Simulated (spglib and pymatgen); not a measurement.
**Sc₆Te₂Os in P-62m**

Space group P-62m (No. 189); a = b = 7.714 Å, c = 3.903 Å, α = β = 90.00°, γ = 120.00°

| atom | site | symmetry | x | y | z |
|---|---|---|---|---|---|
| Sc | 3f | m2m | 0.0000 | 0.2378 | 0.0000 |
| Sc | 3g | m2m | 0.3828 | 0.3828 | 0.5000 |
| Te | 2c | -6.. | 0.3333 | 0.6667 | 0.0000 |
| Os | 1b | -62m | 0.0000 | 0.0000 | 0.5000 |

### Question
How many optical modes are there at Γ, of which symmetry, and which show in IR and Raman spectra?

### Answer
Point group -6m2, 9 atoms in the primitive cell, 27 modes. Γ = 2A1' + 2A2' + 7E' + A1'' + 4A2'' + 2E''. Acoustic: E' + A2''. IR active: 6E' + 3A2''. Raman active: 2A1' + 6E' + 2E''. Silent: 2A2' + A1''. (Labels as in phonopy's character tables, standard setting.)

Structure: Materials Project mp-11754, relaxed with DFT. Worked out with spglib and pymatgen to 0.01 Å.
